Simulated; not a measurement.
Output of an unnamed-code run (abridged):

```
WARN basis.ecutwfc = 420 eV, the default
Pseudopotentials: kind: paw
Pseudopotential: Co, paw, valence charge 17
Pseudopotential: Ir, paw, valence charge 17
Crystal: 2 atoms, lattice volume = 25.416 Å³
Basis set: ecut = 420 eV, 523 PW (Γ)
Bands: 23, of which v1, the nominal top of the filled ones, is band 17 counted from 1 (16 counted from 0)
Symmetry: 1 space group operations
Space group: P1 (ITA 1), of the structure as read, at distance tolerance 2.9e-5 Å
Magnetic group: BNS 1.1 (UNI 1), of the structure as read, at distance tolerance 2.9e-5 Å
k-points: 203 of 405 (time reversal used)
PAW frozen core: Co, regenerated for the run's functional, and the local potential with it
PAW frozen core: Ir, regenerated for the run's functional, and the local potential with it
Initial density: superposition of atomic densities (chi_scale 0.1, normalization cell)
Starting moments: Σ|m| = 3 μB on 1 of 2 sites
Initial wavefunctions: pseudopotential atomic-orbital guess
Eigensolver: davidson
Functional: x = slater, c = lda
SCF iter   1: F=—  HF=-16727.123069 eV  |F-HF|=—  |Δ(HF+E_count)|=         —  Δρ=1.18e-1 (↑1.18e-1 ↓6.08e-2)  dr2=1.13e0  dr2_m=1.71e0  M=1.917 μB ∫|m|=1.979 μB  β_m=0.30  ethr=3.10e-3  ⟨swp⟩=4.6  Hψ=34609  notcnv=0
Mixer restart at iter 1: flushing history
all-band conjugate gradients solve this SCF's bands
preconditioner: auto → none
SCF iter   2: F=—  HF=-16726.521817 eV  |F-HF|=—  |Δ(HF+E_count)|=   6.01e-1  Δρ=8.56e-2 (↑6.52e-2 ↓8.56e-2)  dr2=5.50e-1  dr2_m=1.24e0  M=1.767 μB ∫|m|=1.833 μB  β_m=0.60  ethr=3.10e-3  ⟨swp⟩=2.4  Hψ=16157  notcnv=0  defer=302
SCF iter   3: F=—  HF=-16727.264238 eV  |F-HF|=—  |Δ(HF+E_count)|=   7.42e-1  Δρ=3.66e-2 (↑3.66e-2 ↓2.33e-2)  dr2=1.69e0  dr2_m=1.62e-2  M=2.187 μB ∫|m|=2.255 μB  β_m=0.53  ethr=1.62e-3  ⟨swp⟩=2.9  Hψ=16896  notcnv=0  defer=302
SCF iter   4: F=—  HF=-16727.090398 eV  |F-HF|=—  |Δ(HF+E_count)|=   1.74e-1  Δρ=6.76e-2 (↑4.00e-2 ↓6.76e-2)  dr2=8.82e-1  dr2_m=6.10e-1  M=1.486 μB ∫|m|=1.569 μB  β_m=0.54  ethr=1.62e-3  ⟨swp⟩=2.5  Hψ=17736  notcnv=0  defer=294
SCF iter   5: F=—  HF=-16727.176742 eV  |F-HF|=—  |Δ(HF+E_count)|=   8.63e-2  Δρ=3.22e-2 (↑2.07e-2 ↓3.22e-2)  dr2=2.29e-1  dr2_m=1.40e-1  M=1.510 μB ∫|m|=1.591 μB  β_m=0.55  ethr=1.62e-3  ⟨swp⟩=1.9  Hψ=12970  notcnv=0  defer=243
SCF iter   6: F=—  HF=-16727.160466 eV  |F-HF|=—  |Δ(HF+E_count)|=   1.63e-2  Δρ=7.25e-3 (↑7.25e-3 ↓5.59e-3)  dr2=1.27e-2  dr2_m=8.12e-3  M=1.530 μB ∫|m|=1.609 μB  β_m=0.49  ethr=6.74e-4  ⟨swp⟩=2.0  Hψ=14664  notcnv=0  defer=246
SCF iter   7: F=—  HF=-16727.155258 eV  |F-HF|=—  |Δ(HF+E_count)|=   5.21e-3  Δρ=2.61e-3 (↑2.61e-3 ↓1.97e-3)  dr2=2.96e-3  dr2_m=3.06e-4  M=1.545 μB ∫|m|=1.621 μB  β_m=0.74  ethr=3.74e-5  ⟨swp⟩=1.3  Hψ=12737  notcnv=0  defer=243
SCF iter   8: F=—  HF=-16727.157272 eV  |F-HF|=—  |Δ(HF+E_count)|=   2.01e-3  Δρ=8.68e-4 (↑8.68e-4 ↓8.64e-4)  dr2=6.10e-4  dr2_m=3.24e-5  M=1.540 μB ∫|m|=1.614 μB  β_m=0.78  ethr=8.71e-6  ⟨swp⟩=2.0  Hψ=11202  notcnv=0  defer=243
SCF iter   9: F=—  HF=-16727.157395 eV  |F-HF|=—  |Δ(HF+E_count)|=   1.22e-4  Δρ=4.30e-4 (↑2.59e-4 ↓4.30e-4)  dr2=1.02e-4  dr2_m=3.41e-6  M=1.535 μB ∫|m|=1.608 μB  β_m=0.76  ethr=1.79e-6  ⟨swp⟩=2.2  Hψ=12843  notcnv=0  defer=243
SCF iter  10: F=—  HF=-16727.157391 eV  |F-HF|=—  |Δ(HF+E_count)|=   3.98e-6  Δρ=2.58e-4 (↑8.45e-5 ↓2.58e-4)  dr2=2.28e-5  dr2_m=3.77e-6  M=1.535 μB ∫|m|=1.607 μB  β_m=0.88  ethr=3.01e-7  ⟨swp⟩=1.0  Hψ=9338  notcnv=0  defer=243
SCF iter  11: F=—  HF=-16727.157391 eV  |F-HF|=—  |Δ(HF+E_count)|=   7.25e-8  Δρ=1.30e-4 (↑6.38e-5 ↓1.30e-4)  dr2=7.01e-6  dr2_m=2.90e-7  M=1.535 μB ∫|m|=1.608 μB  β_m=0.65  ethr=6.70e-8  ⟨swp⟩=2.0  Hψ=11045  notcnv=0  defer=243
SCF iter  12: F=—  HF=-16727.157390 eV  |F-HF|=—  |Δ(HF+E_count)|=   5.21e-7  Δρ=6.30e-5 (↑1.16e-5 ↓6.30e-5)  dr2=1.35e-6  dr2_m=2.10e-7  M=1.535 μB ∫|m|=1.608 μB  β_m=0.57  ethr=2.06e-8  ⟨swp⟩=1.6  Hψ=10455  notcnv=0  defer=243
SCF iter  13: F=—  HF=-16727.157390 eV  |F-HF|=—  |Δ(HF+E_count)|=   4.69e-8  Δρ=5.80e-6 (↑4.58e-6 ↓5.80e-6)  dr2=1.08e-8  dr2_m=4.89e-9  M=1.535 μB ∫|m|=1.607 μB  β_m=0.56  ethr=3.97e-9  ⟨swp⟩=1.4  Hψ=9631  notcnv=0  defer=243
SCF iter  14: F=-16727.157390 eV  HF=-16727.157390 eV  |F-HF|=1.17e-8  |Δ(HF+E_count)|=   2.13e-9  Δρ=4.91e-6 (↑2.28e-6 ↓4.91e-6)  dr2=1.27e-8  dr2_m=1.10e-9  M=1.535 μB ∫|m|=1.607 μB  ethr=3.17e-11  ⟨swp⟩=4.6  Hψ=29913  notcnv=0
SCF 1 converged in 14 iterations: F = -16727.157390 eV  dr2 = 1.27e-8
SCF converged after 14 iterations
Magnetization: 1.5351 μB (17.7676 up, 16.2324 down)
Absolute magnetization: 1.6077 μB (∫|ρ↑−ρ↓|, with the PAW one-centre terms)
Spin contamination: 0.0429 ħ² per cell (⟨S²⟩ above its minimum at these occupations)
Per-site moments (μB) at R_I (Å): [(1.349101599203874, 1.0188944935443986), (0.20541980555267214, 1.0188944935443986)]
Free energy (F): -16727.157390 eV
Harris-Foulkes:  -16727.157390 eV  (|F-HF|=1.17e-8)
Internal energy: -16727.098834 eV  (E = F + TS)
E sigma→0 (E₀):  -16727.128112 eV
Entropy (-TS):   -0.058556 eV (-29.278 meV/atom)
Fermi energy:    21.870563 eV
--- Per-component energies (eV) ---
  E_band       = -335.093580
  E_kinetic    = 832.595051
  E_local      = -3881.216795  (includes V_loc(G=0)·N_el)
  E_nonlocal   = 636.070112
  E_hartree    = 1647.422689
  E_xc         = -321.012987
  E_vxc        = -375.395033  (∫ρ·V_xc dr)
  E_paw        = -10502.536596  (= ΣΔE_a)
  E_vpaw       = -841.988321  (= ΣTr[D̂ρ^β])
  E_aug_tail   = 0.000297  (compensation charges beyond the density's cutoff)
  E_ewald      = -5139.250540
  E_core_change = 0.829934  (= ΣΔE_core)
  E_smearing   = -0.058556  (= −TS)
  E_closure    = 0.000000  (closes the sum)
  Σ components = -16727.157390   (vs F -16727.157390, Δ=0.00e0)
--- Forces (eV/Å), atoms counted from 1 ---
  atom   1  Co     0.18232295    -0.03998947     1.03336697
  atom   2  Ir    -0.18232258     0.03998919    -1.03334396
  max |Σ_I F_I| component: 2.30e-5 eV/Å
--- Stress (GPa, compression-positive) ---
      -12.313456      -0.399084       0.484232
       -0.399084     -12.503437      -0.122177
        0.484232      -0.122178     -10.090105
  P = ⅓ Tr σ = -11.6357 GPa (-116.357 kbar)
  The stress holds the Pulay correction. Without it, at fixed plane waves, as pw.x and ABINIT print it: P = -11.7234 GPa
--- Band table (eV; the first three rows and the last of 406) ---
  k-point 0 ↑: bands = ["-73.2472", "-71.0000", "-37.0312", "-36.8223", "-36.8073", "-27.7081", "-27.4218", "-27.4114", "11.5856", "15.0870", "18.3495", "18.3600", "19.2770", "19.4052", "19.4601", "19.7793", "19.8462", "21.8692", "22.0274", [...]
  k-point 1 ↑: bands = ["-73.2471", "-71.0002", "-37.0293", "-36.8223", "-36.8072", "-27.7130", "-27.4219", "-27.4115", "11.9513", "15.1915", "18.2152", "18.2168", "19.0996", "19.3282", "19.3515", "20.0212", "20.1390", "20.6212", "21.9068", [...]
  k-point 2 ↑: bands = ["-73.2468", "-71.0006", "-37.0263", "-36.8222", "-36.8072", "-27.7209", "-27.4221", "-27.4116", "12.7183", "15.3949", "18.0617", "18.0899", "18.2706", "19.0895", "19.1203", "19.2225", "20.5669", "20.6455", "21.8475", [...]
  k-point 202 ↓: bands = ["-71.6672", "-70.8311", "-35.5476", "-35.3765", "-35.3125", "-27.8887", "-27.4868", "-27.4653", "15.1837", "16.2137", "17.2198", "18.6901", "19.0674", "20.2821", "20.7058", "21.9202", "22.3132", "22.6392", "23.7187", [...]
```

The structure:

```xyz
2
Lattice="2.6746 0.0000 0.0000 -1.3373 2.3163 0.0000 0.0000 0.0000 4.1025" Properties=species:S:1:pos:R:3 pbc="T T T"
Co    -0.0179     0.0038    -0.0480
Ir     1.3552     0.7683     2.0993
```
Moments meant for the start (each program seeds them in its own way; μB, in the order of the atoms Co Ir): 3.0 0.0.

Question: Reconstruct the input of this run.

Answer: Other spellings and defaults could give the same log, and not every line can be read from it. The input that was run (DFT, LDA (PW92), plane waves, PAW files made with PBE):

Input for the unnamed code:
```yaml
crystal:
  lattice:
    - [2.67464000, 0.00000000, 0.00000000]
    - [-1.33732000, 2.31630600, 0.00000000]
    - [0.00000000, 0.00000000, 4.10252000]
  atoms:
    - { symbol: Co, position: [-0.00588100, 0.00163900, -0.01170700], spin: 3.0 }
    - { symbol: Ir, position: [0.67254800, 0.33169400, 0.51170700] }
kpoints:
  mp_grid: { grid: [9, 9, 5] }
hamiltonian:
  xc: lda
  pseudopotentials: { paw: { folder: ./paw }, kind: paw }
magnetization:
  spin_polarized: true
scf:
  occupations: { method: gaussian, width: 0.2 }
output:
  forces: true
  eigenvalues: true
  stress: true
```

The starting cell comes from a database of computed structures (which also holds hypothetical and non-ambient phases and stackings), without a prior relaxation at this level. Its atoms were displaced at random from the sites of space group no. 187. Spin-orbit coupling is off. With one magnetic atom in the cell only a parallel order is possible. With a pressure of about -12 GPa the cell is away from its equilibrium volume at this level. Forces in this geometry exceed 1 eV/Å. The unnamed code's pressure includes its estimate of the finite-basis (Pulay) stress.

The unnamed code is a quantum-chemistry and plane-wave program.
